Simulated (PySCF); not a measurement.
C₂H₉NOSi₂, SMILES N[Si@H]1OCC[SiH2]1.

Geometry: PBE0-D3(BJ)/def2-SVP. The structure was generated by enumeration; whether it is a known compound was not checked. The values are those of a single conformer.

Calculation: PBE0-D3(BJ)/def2-SVP in PySCF 2.14.0.

Frequencies are harmonic and unscaled.

| mode | ν (cm⁻¹) | IR (km/mol) | moving atoms (share of kinetic energy) |
|---|---|---|---|
| 1 | 69 | 3.1 | O 29 %, H 26 %, C 21 %, N 18 % |
| 2 | 146 | 1.7 | H 40 %, N 30 %, Si 24 % |
| 3 | 192 | 2.0 | H 52 %, C 35 % |
| 4 | 263 | 26.6 | H 33 %, O 22 %, Si 21 %, N 17 % |
| 5 | 286 | 31.6 | H 87 % |
| 6 | 332 | 11.7 | Si 50 %, O 17 %, H 16 %, C 16 % |
| 7 | 389 | 125.4 | H 61 %, N 21 %, Si 16 % |
| 8 | 427 | 61.1 | H 50 %, Si 29 %, N 17 % |
| 9 | 447 | 2.3 | Si 40 %, H 35 %, O 15 %, C 9 % |
| 10 | 525 | 24.7 | H 53 %, Si 19 %, C 15 %, O 12 % |
| 11 | 590 | 2.8 | H 62 %, C 19 %, Si 15 % |
| 12 | 661 | 3.5 | H 56 %, C 33 %, Si 9 % |
| 13 | 681 | 68.9 | H 79 %, Si 14 % |
| 14 | 699 | 6.4 | H 59 %, O 13 %, C 12 %, Si 10 % |
| 15 | 739 | 92.0 | H 38 %, O 27 %, Si 24 %, C 9 % |
| 16 | 794 | 58.6 | H 72 %, C 14 % |
| 17 | 856 | 78.9 | H 65 %, C 15 %, Si 11 % |
| 18 | 888 | 31.4 | N 40 %, H 31 %, Si 26 % |
| 19 | 922 | 130.1 | H 86 % |
| 20 | 941 | 165.8 | H 66 %, Si 20 %, N 10 % |
| 21 | 951 | 13.3 | H 56 %, C 35 % |
| 22 | 984 | 14.0 | H 77 %, C 19 % |
| 23 | 1129 | 163.1 | C 53 %, O 26 %, H 21 % |
| 24 | 1190 | 82.3 | C 42 %, H 39 %, O 18 % |
| 25 | 1204 | 3.2 | H 71 %, C 26 % |
| 26 | 1293 | 6.4 | H 90 % |
| 27 | 1384 | 10.6 | H 79 %, C 18 % |
| 28 | 1413 | 11.6 | H 90 %, C 10 % |
| 29 | 1503 | 1.2 | H 93 % |
| 30 | 1544 | 49.5 | H 89 %, N 11 % |
| 31 | 2214 | 83.4 | H 97 % |
| 32 | 2228 | 90.4 | H 96 % |
| 33 | 2237 | 161.0 | H 97 % |
| 34 | 3013 | 72.5 | H 94 % |
| 35 | 3066 | 5.1 | H 94 % |
| 36 | 3093 | 37.9 | H 91 %, C 9 % |
| 37 | 3141 | 5.9 | H 91 %, C 9 % |
| 38 | 3612 | 34.8 | H 96 % |
| 39 | 3713 | 36.2 | H 91 %, N 9 % |
